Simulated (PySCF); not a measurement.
Gas-phase reaction: (CH₃)₂SiCl₂ + 5 C₂H₂ (acetylene) → SiCl₂ + 4 C₃H₄ (cyclic)

Method: PySCF energies plus ideal-gas RRHO corrections (1 bar). † marks an energy on the PBE0/def2-TZVP geometry and frequencies; other levels use their own. MP2 freezes the core. All species are closed-shell singlets. MP2 isn't extrapolated to the basis-set limit.

HF/def2-TZVP† gives ΔH°(298 K) = 348 kJ.

Q: What do PBE/def2-SVP, MP2/def2-TZVPP†, PBE0/def2-SVP† give?

A: PBE/def2-SVP: 55 kJ; MP2/def2-TZVPP†: 299 kJ; PBE0/def2-SVP†: 62 kJ. For scale, ΔH°(298 K) is 348 kJ at this level, 232 kJ at ωB97M-V/def2-TZVP†, and runs from 51 to 348 kJ over the 19 levels computed.
